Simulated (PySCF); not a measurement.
Gas-phase reaction: 2 B3O3F3 ⇌ 3 B2O2 + 3 F2

Method: PySCF energies plus ideal-gas RRHO corrections (1 bar). 'Table' is the NASA 1993 thermochemical table (part measured, part estimated). After a fit of one offset per element over all species, the range-separated, M06-2X, PBE0/def2-QZVP and CCSD(T)/def2-TZVPP enthalpies, where run, lie to one side of the table for B3O3F3 (-22 kJ/mol): a fault of the table's entry, another state or a shared error of the levels is possible; this was not checked at source. † marks an energy on the PBE0/def2-TZVP geometry and frequencies. MP2 and CCSD(T) freeze the core. All species are closed-shell singlets. MP2 isn't extrapolated to the basis-set limit; its ΔH°(298 K) is 3405.8 kJ in def2-SVP and 3424.8 kJ in def2-TZVPP. CCSD(T) isn't extrapolated to the basis-set limit. The harmonic model lacks anharmonicity and excited electronic states, which grow with temperature; levels with a mode under 35 cm⁻¹ are left out. The table's entry may be an old estimate for B3O3F3, B2O2 (not checked at source). Warning, large T1 diagnostic: B2O2 (CCSD(T)/def2-SVP†).

ΔH° and ΔS° at 298 K: table 3362 kJ, 651 J/K; CCSD(T)/def2-SVP† 3330 kJ, 664 J/K; HF/def2-TZVP† 3706 kJ, 664 J/K; MP2/def2-TZVPP† 3425 kJ, 664 J/K; PBE/def2-TZVP† 3183 kJ, 664 J/K; LDA/def2-TZVP† 3563 kJ, 664 J/K.

With the heat capacities included, give log10 K at 500, 800, 1400, 2000, 2500 K for each.


| T (K) | table | CCSD(T)/def2-SVP† | HF/def2-TZVP† | MP2/def2-TZVPP† | PBE/def2-TZVP† | LDA/def2-TZVP† |
|---|---|---|---|---|---|---|
| 500 | -317.1 | -313.0 | -352.3 | -322.9 | -297.7 | -337.4 |
| 800 | -185.3 | -182.4 | -206.9 | -188.6 | -172.8 | -197.6 |
| 1400 | -91.4 | -89.4 | -103.4 | -92.9 | -83.9 | -98.1 |
| 2000 | -54.1 | -52.4 | -62.2 | -54.9 | -48.6 | -58.5 |
| 2500 | -36.8 | -35.3 | -43.2 | -37.3 | -32.2 | -40.2 |
Ten kJ in ΔG° is worth 1.04 decades in K at 500 K and 0.21 at 2500 K. Holding ΔH° and ΔS° at their 298 K values would give -36.2 (table), -34.9 (CCSD(T)/def2-SVP†), -42.7 (HF/def2-TZVP†) at 2500 K.
